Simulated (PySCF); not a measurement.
Al(F) cation (AlF), SMILES [F][Al] (connectivity only; charge and spin as stated), charge +1, multiplicity 2.

Geometry: B3LYP-D3(BJ)/def2-TZVPD. The spin state was assumed, not searched.

Computed with PBE/def2-TZVPD run with PySCF.

The molecule is in vacuum.

```yaml
total_energy: -341.80430 hartree
point_group: C∞v
"α spin, highest occupied and lowest empty level": -14.63 and -9.43 eV
"β spin, highest occupied and lowest empty level": -16.72 and -12.92 eV
dipole_moment_about_the_centre_of_nuclear_charge: 5.10 D
mean_static_polarisability: 21.9 bohr³ (3.24 Å³)
polarisability_principal_values: 21.8, 21.9, 21.9 bohr³
"⟨S²⟩": 0.751 (pure state 0.75)
```
